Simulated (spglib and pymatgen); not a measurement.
Space group P-3m1 (No. 164); a = 4.561 Å, b = 4.561 Å, c = 5.564 Å, α = 90.00°, β = 90.00°, γ = 120.00°

```json
[
 {"atom": "In", "site": "1a", "symmetry": "-3m.", "x": "0.0000", "y": "0.0000", "z": "0.0000"},
 {"atom": "In", "site": "2d", "symmetry": "3m.", "x": "0.6667", "y": "0.3333", "z": "0.3551"},
 {"atom": "Pd", "site": "2d", "symmetry": "3m.", "x": "0.3333", "y": "0.6667", "z": "0.1500"}
]
```

Question: Generate every atomic position in the conventional cell.

Answer: 5 atoms, in fractional coordinates:

| atom | x | y | z |
|---|---|---|---|
| In | 0.0000 | 0.0000 | 0.0000 |
| In | 0.3333 | 0.6667 | 0.6449 |
| In | 0.6667 | 0.3333 | 0.3551 |
| Pd | 0.3333 | 0.6667 | 0.1500 |
| Pd | 0.6667 | 0.3333 | 0.8500 |

The structure is the DFT-relaxed one (GGA, GGA+U or r2SCAN) of Materials Project entry mp-510437. Analysis: spglib and pymatgen, 0.01 Å.
